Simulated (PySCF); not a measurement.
GeH₆MgOSi, SMILES [SiH3][O][Mg][GeH3].

Coordinates come from a PBE-D3(BJ)/def2-SVP optimisation. The structure was generated by enumeration; whether it is a known compound was not checked. Other conformers were not sampled.

These are PySCF 2.14.0 with PBE-D3(BJ)/def2-SVP values and carry that method's errors.

Frequencies are harmonic and unscaled.

A small imaginary wavenumber (i) marks a very flat motion, where grid noise or a shallow saddle decides the sign.

Modes within 1.5 cm⁻¹ of each other (mostly degenerate sets) share a row, with their intensities summed.

```json
[
 {"mode": "1", "ν (cm⁻¹)": "22i", "IR (km/mol)": "0.0", "moving atoms (share of kinetic energy)": "H 100 %"},
 {"mode": "2–3", "ν (cm⁻¹)": "47", "IR (km/mol)": "2.5", "moving atoms (share of kinetic energy)": "Mg 31 %, O 30 %, Si 18 %, H 15 %"},
 {"mode": "4–5", "ν (cm⁻¹)": "123", "IR (km/mol)": "66.0", "moving atoms (share of kinetic energy)": "Mg 46 %, O 43 %, H 9 %"},
 {"mode": "6", "ν (cm⁻¹)": "194", "IR (km/mol)": "0.1", "moving atoms (share of kinetic energy)": "Ge 46 %, Si 29 %, O 13 %"},
 {"mode": "7–8", "ν (cm⁻¹)": "355", "IR (km/mol)": "1.1", "moving atoms (share of kinetic energy)": "H 90 %"},
 {"mode": "9", "ν (cm⁻¹)": "539", "IR (km/mol)": "21.2", "moving atoms (share of kinetic energy)": "Mg 69 %, Si 25 %"},
 {"mode": "10–11", "ν (cm⁻¹)": "706", "IR (km/mol)": "102.0", "moving atoms (share of kinetic energy)": "H 83 %, Si 10 %"},
 {"mode": "12", "ν (cm⁻¹)": "755", "IR (km/mol)": "300.8", "moving atoms (share of kinetic energy)": "H 97 %"},
 {"mode": "13–14", "ν (cm⁻¹)": "860", "IR (km/mol)": "64.7", "moving atoms (share of kinetic energy)": "H 99 %"},
 {"mode": "15–16", "ν (cm⁻¹)": "921", "IR (km/mol)": "144.7", "moving atoms (share of kinetic energy)": "H 96 %"},
 {"mode": "17", "ν (cm⁻¹)": "971", "IR (km/mol)": "371.0", "moving atoms (share of kinetic energy)": "H 90 %, Si 10 %"},
 {"mode": "18", "ν (cm⁻¹)": "1041", "IR (km/mol)": "460.0", "moving atoms (share of kinetic energy)": "O 76 %, Si 16 %"},
 {"mode": "19", "ν (cm⁻¹)": "2037", "IR (km/mol)": "84.2", "moving atoms (share of kinetic energy)": "H 99 %"},
 {"mode": "20–21", "ν (cm⁻¹)": "2051", "IR (km/mol)": "218.2", "moving atoms (share of kinetic energy)": "H 98 %"},
 {"mode": "22–23", "ν (cm⁻¹)": "2125", "IR (km/mol)": "362.2", "moving atoms (share of kinetic energy)": "H 96 %"},
 {"mode": "24", "ν (cm⁻¹)": "2132", "IR (km/mol)": "138.9", "moving atoms (share of kinetic energy)": "H 99 %"}
]
```
